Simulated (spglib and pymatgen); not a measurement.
An unreduced description of a crystal follows.

```
CELL_PARAMETERS angstrom
     -4.48781    -2.97336    -2.26942
     -4.54442    -3.17051     1.85139
     -3.42438     1.01853    -2.06383
ATOMIC_POSITIONS crystal
  Cu 0.18852 0.74238 0.16707
  Nd 0.35519 0.07571 0.33374
  Si 0.52185 0.40904 0.50041
```

Question: Reduce this cell to its standard setting and name the space group.

Answer: Hexagonal, point group -6m2, Pearson symbol hP3; the primitive cell holds 3 atoms. Sites, in one of the equivalent choices of origin:

Space group P-6m2 (No. 187); a = b = 4.126 Å, c = 4.136 Å, α = β = 90.00°, γ = 120.00°

```tsv
atom	site	symmetry	x	y	z
Nd	1e	-6m2	0.6667	0.3333	0.0000
Si	1d	-6m2	0.3333	0.6667	0.5000
Cu	1b	-6m2	0.0000	0.0000	0.5000
```

The structure is the DFT-relaxed one (GGA, GGA+U or r2SCAN) of Materials Project entry mp-1220165. Analysis: spglib and pymatgen, 0.01 Å.
